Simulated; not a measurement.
## By hand: formation energy of AgI (P6₃/mmc) from the elements

We look at the formation energy of AgI (P6₃/mmc) from the elements. Reaction: I (Cmce) + Ag (fcc) → AgI (P6₃/mmc). A negative value means that the right-hand side lies lower. The value is per atom of the solid.

AgI (P6₃/mmc), 4 atoms in the cell; this is a structure built by hand that this text hasn't matched to a measured one. Conventional cell: a = 4.855 Å, b = 4.855 Å, c = 6.499 Å, α = 90.00°, β = 90.00°, γ = 120.00°.

The program with PAW potentials; structures come from PBE+D3(BJ) relaxations, nuclei static, no net charge. The program runs with its default PAW set. Other levels take these structures. The lattices are those relaxed with PBE+D3(BJ), so at other levels the solids can be strained, which adds to the spread. A dispersion term (D3(BJ), or D4 for r2SCAN) was computed beside these levels and is taken off wherever the name lacks it. The runs are scalar-relativistic, without spin-orbit coupling.

Total energies of the cells in eV, at zero smearing width. They compare only within one column; the weights balance every element.

```json
[
 {"cell": "AgI (P6₃/mmc)", "atoms": "4", "weight": "+2", "PBE": "-30207.75738", "LDA": "-29628.33055"},
 {"cell": "I (Cmce)", "atoms": "4", "weight": "−1", "PBE": "-30051.49484", "LDA": "-29423.38788"},
 {"cell": "Ag (fcc)", "atoms": "1", "weight": "−4", "PBE": "-7590.53832", "LDA": "-7458.13529"}
]
```

PBE: 2 × (-30207.75738) − (-30051.49484) − 4 × (-7590.53832) = -1.867 eV; dividing by 8 atoms gives -0.23 eV/atom.

LDA: 2 × (-29628.33055) − (-29423.38788) − 4 × (-7458.13529) = -0.732 eV; dividing by 8 atoms gives -0.09 eV/atom.

What follows from the PBE value: A formula unit of AgI has 2 atoms, so it forms with -0.2333 × 2 = -0.467 eV, or -45.1 kJ/mol at 96.485 kJ/mol per eV.
